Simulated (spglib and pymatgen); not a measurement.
A powder of Ba3Mn2O8 is trigonal.

Simulated powder pattern, Mo Kα, λ = 0.71073 Å (kinematic, ideal powder, no thermal factors, no anomalous dispersion; the 18 strongest lines at most, above 1 %, up to 2θ = 45°):

```csv
2θ (°),I/Imax (%)
11.17,11
12.53,100
14.25,87
17.04,9.3
18.14,11
19.02,44
20.68,27
22.28,13
23.84,35
24.81,19
25.21,13
28.73,17
29.07,21
31.45,16
32.08,15
35.66,10
37.67,9.1
38.31,9.4
```

Assign Miller indices and find the cell.

Centring R, a = 5.7301 Å, b = 5.7301 Å, c = 21.5875 Å, α = 90.00°, β = 90.00°, γ = 120.00°. Lines: 11.17° (1 0 -1 4), 12.53° (0 1 -1 5), 14.25° (1 1 -2 0), 17.04° (0009), 18.14° (0 2 -2 4), 19.02° (2 0 -2 5), 20.68° (1 0 -1 10), 22.28° (1 1 -2 9), 23.84° (1 2 -3 5), 24.81° (3 0 -3 0), 25.21° (0 2 -2 10), 28.73° (2 2 -4 0), 29.07° (2 1 -3 10), 31.45° (3 1 -4 5), 32.08° (1 1 -2 15), 35.66° (1 3 -4 10), 37.67° (2 3 -5 5), 38.31° (4 1 -5 0). The structure behind the pattern has space group R-3m, hexagonal axes (No. 166); the lines alone need not fix it.

Structure: Materials Project mp-19188, relaxed with DFT. Analysis: spglib and pymatgen, 0.01 Å.
